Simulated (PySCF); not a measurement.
Gas-phase reaction: 2 Al(CH₃)F₂ + C₄H₂ + 2 F = 2 AlF₃ + 2 C₃H₄ (allene)

Method: PySCF energies plus ideal-gas RRHO corrections (1 bar). † marks an energy on the PBE0/def2-TZVP geometry and frequencies; other levels use their own. MP2 and CCSD(T) freeze the core. 6-31G* has spherical d functions here. Open shells (unrestricted): F (multiplicity 2, electronic degeneracy 6); the rest are closed-shell singlets. Spin-orbit splitting is ignored; it lowers the true energy and changes the entropy of F. B3LYP is the form with VWN-RPA correlation. Methyl groups turn as free rotors in Al(CH₃)F₂. Al(CH₃)F₂: computed as isolated molecules; such fragments, hydroxides, amides, oligomers or adducts are transient or little studied in the gas. MP2 isn't extrapolated to the basis-set limit; its ΔH°(298 K) is -915.5 kJ in def2-SVP and -971.1 kJ in def2-TZVPP. CCSD(T) isn't extrapolated to the basis-set limit; its ΔH°(298 K) is -896.4 kJ in def2-SVP and -941.0 kJ in def2-TZVPP. The harmonic model lacks anharmonicity and excited electronic states, which grow with temperature; levels with a mode under 35 cm⁻¹ are left out.

ΔH° and ΔS° at 298 K: B3LYP/6-31G* -952 kJ, -145 J/K; CCSD(T)/def2-TZVPP† -941 kJ, -148 J/K; MP2/def2-TZVPP† -971 kJ, -148 J/K; PBE0/def2-SVP† -921 kJ, -148 J/K; PBE0/def2-TZVP -943 kJ, -148 J/K.

**Question.** With the heat capacities included, give log10 K (1 bar) at 500, 600, 1000, 1800, 2500 K from B3LYP/6-31G*, CCSD(T)/def2-TZVPP†, MP2/def2-TZVPP†, PBE0/def2-SVP†, PBE0/def2-TZVP.

**Answer.** 
| T (K) | B3LYP/6-31G* | CCSD(T)/def2-TZVPP† | MP2/def2-TZVPP† | PBE0/def2-SVP† | PBE0/def2-TZVP |
|---|---|---|---|---|---|
| 500 | 91.7 | 90.4 | 93.6 | 88.3 | 90.7 |
| 600 | 75.1 | 74.0 | 76.6 | 72.2 | 74.2 |
| 1000 | 41.6 | 40.9 | 42.5 | 39.8 | 41.0 |
| 1800 | 19.2 | 18.7 | 19.6 | 18.1 | 18.8 |
| 2500 | 11.4 | 10.9 | 11.5 | 10.5 | 11.0 |
